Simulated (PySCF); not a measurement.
Gas-phase reaction: Si₂H₆ ⇌ 2 SiH + 2 H₂

Computed with PySCF and rigid-rotor harmonic-oscillator thermochemistry at 1 bar. † marks an energy on the PBE0/def2-TZVP geometry and frequencies; other levels use their own. MP2 and CCSD(T) freeze the core. 6-31G* has spherical d functions here. Open shells (unrestricted): SiH (multiplicity 2, electronic degeneracy 4); the rest are closed-shell singlets. Spin-orbit splitting is ignored; it lowers the true energy and changes the entropy of SiH. MP2 isn't extrapolated to the basis-set limit; its ΔH°(298 K) is 665.1 kJ in def2-SVP and 684.8 kJ in def2-TZVPP. CCSD(T) isn't extrapolated to the basis-set limit; its ΔH°(298 K) is 637.9 kJ in def2-SVP and 654.9 kJ in def2-TZVPP. The harmonic model lacks anharmonicity and excited electronic states, which grow with temperature; levels with a mode under 35 cm⁻¹ are left out. Internal rotation in Si₂H₆ is treated as a harmonic vibration of one conformer, which makes the entropy rough. Warning, large T1 diagnostic: SiH (CCSD(T)/def2-TZVPP†).

```tsv
level	ΔE electronic, kJ	ΔH°(298 K), kJ	ΔS°(298 K), J/K	ΔG°(1800 K), kJ
BLYP/def2-TZVP†	642	610	384	-86
CCSD(T)/def2-TZVPP†	687	655	384	-41
HF/6-31G*	607	570	387	-139
HF/def2-TZVP†	608	576	384	-120
MP2/def2-SVP†	697	665	384	-31
PBE/def2-TZVP†	701	669	384	-27
PBE0/def2-QZVP†	718	686	384	-10
PBE0/def2-SVP†	729	697	384	1
PBE0/def2-TZVP	718	686	384	-10
ωB97M-V/def2-TZVP†	705	673	384	-23
```
ΔH° is lowest at HF/6-31G* and highest at PBE0/def2-SVP†. No reference value is set beside these.
